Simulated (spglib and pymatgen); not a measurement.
Space group P321 (No. 150); a = b = 5.2468 Å, c = 8.8716 Å, α = β = 90.00°, γ = 120.00°

| atom | site | symmetry | x | y | z |
|---|---|---|---|---|---|
| Cs | 1b | 32. | 0.0000 | 0.0000 | 0.5000 |
| Sc | 1a | 32. | 0.0000 | 0.0000 | 0.0000 |
| S | 2d | 3.. | 0.3333 | 0.6667 | 0.2025 |
| O | 6g | 1 | 0.1377 | 0.3624 | 0.1442 |
| O | 2d | 3.. | 0.3333 | 0.6667 | 0.3668 |

**Question.** What layers does a cut along (012) meet, and what is the surface unit cell?

**Answer.** Surface mesh 5.247 Å × 12.700 Å, angle 90.0°, area 66.63 Å². The stacking repeats (up to a lateral shift) every 3.174 Å. Layers (atoms within 0.1 Å grouped), per mesh:

```tsv
layer	height (Å)	atoms	gap to next (Å)
1	0.00	O	0.16
2	0.16	O	0.63
3	0.79	O	0.26
4	1.06	S O	0.21
5	1.27	Cs Sc	0.21
6	1.49	O S	0.26
7	1.75	O	0.63
8	2.38	O	0.16
9	2.54	O	0.63
```

Structure: Materials Project mp-1213159, relaxed with DFT. (spglib and pymatgen; tolerance 0.01 Å.)
